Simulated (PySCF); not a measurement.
Gas-phase reaction: 3 (CH3)2NH + C3H6 (cyclic) = 3 CH2NH + 6 CH3

Energies from PySCF, thermal terms from the rigid-rotor harmonic-oscillator model, ideal gas at 1 bar. † marks an energy on the PBE0/def2-TZVP geometry and frequencies; other levels use their own. MP2 and CCSD(T) freeze the core. Open shells (unrestricted): CH3 (multiplicity 2); the rest are closed-shell singlets. CH2NH: computed as isolated molecules; such fragments, hydroxides, amides, oligomers or adducts are transient or little studied in the gas. MP2 isn't extrapolated to the basis-set limit. CCSD(T) isn't extrapolated to the basis-set limit.

```tsv
level	ΔH°(298 K), kJ
BLYP/def2-TZVP†	981
CCSD(T)/def2-SVP†	1116
HF/def2-TZVP†	[?]
MP2/def2-TZVPP†	[?]
PBE0/def2-QZVP†	[?]
PBE0/def2-TZVP	1160
```

Q: Fill in the missing entries.

A: 
- HF/def2-TZVP†, ΔH°(298 K), kJ: 691
- MP2/def2-TZVPP†, ΔH°(298 K), kJ: 1185
- PBE0/def2-QZVP†, ΔH°(298 K), kJ: 1158
